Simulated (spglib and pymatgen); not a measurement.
LiPtF6 in R-3

Space group R-3, hexagonal axes (No. 148); a = b = 4.9200 Å, c = 13.4981 Å, α = β = 90.00°, γ = 120.00°

```
atom  site  symmetry       x       y       z
----  ----  --------  ------  ------  ------
Li      3b       -3.  0.0000  0.0000  0.5000
Pt      3a       -3.  0.0000  0.0000  0.0000
F      18f         1  0.3612  0.0096  0.2512
```

Which tensor components does the point group allow?


| Property | Value |
|---|---|
| Point group | -3 |
| Centre of inversion | yes |
| Chiral (Sohncke) group | no |
| Spontaneous polarisation | forbidden |
| Dielectric tensor | 2 independent; non-zero ε11, ε22, ε33 |
| Piezoelectric tensor | all zero |
| Elastic tensor | 7 independent; non-zero C11, C12, C13, C14, C15, C22, C23, C24, C25, C33, C44, C46, C55, C56, C66 |

(Cartesian frame: a along x, b in the xy plane; Voigt indices.)

Structure: Materials Project mp-1095099, relaxed with DFT. Analysis: spglib and pymatgen, 0.01 Å.
